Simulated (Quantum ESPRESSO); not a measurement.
Sr₂MgH₆, space group P-3m1 (No. 164):

```
MgSr2H6
1.0
    5.47544     0.00000     0.00000
   -2.73772     4.74187     0.00000
    0.00000     0.00000     4.18847
Sr Mg H
2 1 6
Direct
  0.66667   0.33333   0.26353
  0.33333   0.66667   0.73647
  0.00000   0.00000   0.00000
  0.82346   0.64692   0.76525
  0.17654   0.35308   0.23475
  0.35308   0.17654   0.76525
  0.64692   0.82346   0.23475
  0.82346   0.17654   0.76525
  0.17654   0.82346   0.23475
```
The geometry is a computed Materials Project entry, not a measured one. It is Sr2MgH6 in P-3m1; whether this form has been observed was not checked. Stability against distortions was not tested.

```tsv
site	Wyckoff letter	site symmetry
Sr	d	3m
Mg	a	-3m
H	i	m
```

Cores are frozen. Against all-electron runs on small test molecules, this scheme's |Vzz| missed by −3 to +1 % on H. Sr, Mg had no test against all-electron runs.

### Question
Where does symmetry force the field gradient to vanish or to be axial, and what does a PBE PAW density (pw.x of a modified build of Quantum ESPRESSO, JTH datasets) with the all-electron reconstruction of Petrilli and co-workers give?

### Answer
| site | by symmetry | Vzz (a.u.) | η_Q |
|---|---|---|---|
| Sr | axial, η = 0 (an axis of order 3 or more) | -0.347 | 0.00 |
| Mg | axial, η = 0 (an axis of order 3 or more) | 0.103 | 0.00 |
| H | η is free | 0.032 | 0.05 |
